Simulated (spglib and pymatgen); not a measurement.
# La$_{4}$CdRu structure problem

A powder of La4CdRu is cubic.

Simulated powder pattern, Co Kα, λ = 1.79026 Å (kinematic, ideal powder, no thermal factors, no anomalous dispersion; the 18 strongest lines at most, above 1 %, up to 2θ = 90°):

| 2θ (°) | I/Imax (%) |
|---|---|
| 12.53 | 4.6 |
| 31.88 | 25 |
| 35.96 | 56 |
| 38.22 | 100 |
| 41.76 | 34 |
| 43.77 | 10 |
| 48.80 | 5.4 |
| 51.76 | 3.6 |
| 53.48 | 7.5 |
| 57.89 | 7.0 |
| 62.09 | 10 |
| 64.63 | 48 |
| 66.13 | 14 |
| 70.06 | 3.4 |
| 73.89 | 4.1 |
| 77.64 | 15 |
| 79.96 | 6.5 |
| 81.34 | 9.0 |

**Question.** Assign Miller indices and find the cell.

**Answer.** Centring F, a = b = c = 14.208 Å, α = β = γ = 90.00°. Lines: 12.53° (111), 31.88° (331), 35.96° (422), 38.22° (511)+(333), 41.76° (440), 43.77° (531), 48.80° (533), 51.76° (444), 53.48° (711)+(551), 57.89° (731)+(553), 62.09° (733), 64.63° (660)+(822), 66.13° (555)+(751), 70.06° (911)+(753), 73.89° (931), 77.64° (933)+(755), 79.96° (10 2 0)+(862), 81.34° (951)+(773). The structure behind the pattern has space group F-43m (No. 216); the lines alone need not fix it.

Coordinates from mp-570820 of the Materials Project (computed, not measured). Worked out with spglib and pymatgen to 0.01 Å.
